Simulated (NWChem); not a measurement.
C3H6OSi; SMILES C1=C[SiH2]CO1

```xyz
11

C      0.8070     1.1939     0.0000
C      1.3493    -0.0404     0.0000
Si    -0.0431    -1.2536     0.0000
C     -1.2963     0.2032     0.0000
O     -0.5156     1.4078     0.0000
H      1.3645     2.1373     0.0000
H      2.4316    -0.1683     0.0000
H     -0.1657    -2.1342     1.2043
H     -0.1657    -2.1342    -1.2043
H     -1.9478     0.2238     0.8882
H     -1.9478     0.2238    -0.8882
```
Atoms are numbered in this order, from 1.

Results from NWChem. Medium grid unless said otherwise, to which SCAN and Minnesota functionals are sensitive. The geometry was optimised at PBE0/def2-SVP. Hybrids' shares of exact exchange are those that their runs print; pure functionals count as 0. The functionals differ in more than this share.

```csv
row,share of exact exchange,highest occupied level (eV)
PBE/def2-SVP,0.00,-5.40
B3LYP/def2-SVP,0.20,-6.36
B3PW91/def2-SVP,0.20,-6.44
M06/def2-SVP,0.27,withheld
M06-2X/def2-SVP,0.54,-7.83
```

Question: Fit a straight line of the last column on the one before it, predict the withheld value, and compare with the run.

Answer: 
1. Means of the 4 shown rows: x = 0.235, y = -6.508. Slope Σ(x − x̄)(y − ȳ)/Σ(x − x̄)² = -0.6712/0.1507 = -4.454; intercept -5.461.
2. The shown rows scatter about the line by 0.057 (root mean square); the largest residual is -0.09, at B3PW91/def2-SVP.
3. At x = 0.27 (M06/def2-SVP; inside the shown range) the line gives -6.66.
4. The run gives -6.71, -0.05 from the line, 0.9 times the scatter.
